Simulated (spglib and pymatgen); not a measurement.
Space group I4/m (No. 87); a = 7.8241 Å, b = 7.8241 Å, c = 17.8759 Å, α = 90.00°, β = 90.00°, γ = 90.00°

| atom | site | symmetry | x | y | z |
|---|---|---|---|---|---|
| Rb | 2b | 4/m.. | 0.0000 | 0.0000 | 0.5000 |
| La | 16i | 1 | 0.1804 | 0.3145 | 0.1446 |
| La | 2a | 4/m.. | 0.0000 | 0.0000 | 0.0000 |
| Ir | 4c | 2/m.. | 0.0000 | 0.5000 | 0.0000 |
| Ir | 4e | 4.. | 0.0000 | 0.0000 | 0.2405 |
| O | 16i | 1 | 0.4033 | 0.1348 | 0.0883 |
| O | 16i | 1 | 0.2453 | 0.0614 | 0.2345 |
| O | 8h | m.. | 0.1310 | 0.2873 | 0.0000 |
| O | 4e | 4.. | 0.0000 | 0.0000 | 0.1276 |
| O | 4e | 4.. | 0.0000 | 0.0000 | 0.3497 |

Q: Which lines does a powder of this crystal give with neutron radiation (λ = 1.5401 Å)?

A: Simulated powder pattern, neutron, λ = 1.5401 Å (kinematic, ideal powder, no thermal factors, coherent scattering alone; the 30 strongest lines at most, above 1 %, up to 2θ = 90°):

| 2θ (°) | d (Å) | I/Imax (%) | hkl |
|---|---|---|---|
| 18.84 | 4.704 | 57 | (112) |
| 30.33 | 2.944 | 34 | (204) |
| 32.33 | 2.766 | 30 | (220) |
| 35.87 | 2.501 | 23 | (215)+(125) |
| 36.27 | 2.474 | 66 | (310)+(130) |
| 37.68 | 2.385 | 39 | (312)+(132) |
| 40.32 | 2.234 | 39 | (008) |
| 41.68 | 2.165 | 22 | (134)+(314) |
| 41.89 | 2.154 | 23 | (231)+(321) |
| 43.84 | 2.063 | 100 | (217)+(127) |
| 44.65 | 2.027 | 35 | (226) |
| 48.17 | 1.887 | 34 | (411)+(141) |
| 50.41 | 1.808 | 27 | (413)+(143) |
| 50.90 | 1.792 | 33 | (404) |
| 52.23 | 1.750 | 54 | (420)+(240) |
| 52.59 | 1.738 | 18 | (228) |
| 56.42 | 1.629 | 28 | (244)+(424) |
| 60.74 | 1.523 | 18 | (147)+(417) |
| 63.10 | 1.472 | 26 | (408) |
| 67.97 | 1.378 | 54 | (428)+(248) |
| 68.73 | 1.364 | 25 | (156)+(516) |
| 70.04 | 1.342 | 31 | (350)+(530) |
| 70.94 | 1.327 | 19 | (352)+(532) |
| 78.01 | 1.223 | 22 | (536)+(356) |
| 80.27 | 1.195 | 28 | (606) |
| 80.46 | 1.192 | 20 | (264)+(624) |
| 84.04 | 1.150 | 26 | (358)+(538) |
| 85.52 | 1.134 | 17 | (4 2 12)+(2 4 12) |
| 86.10 | 1.128 | 20 | (1 2 15)+(2 1 15) |
| 87.51 | 1.113 | 33 | (4 1 13)+(1 4 13) |

Coordinates from mp-560657 of the Materials Project (computed, not measured). Worked out with spglib and pymatgen to 0.01 Å.
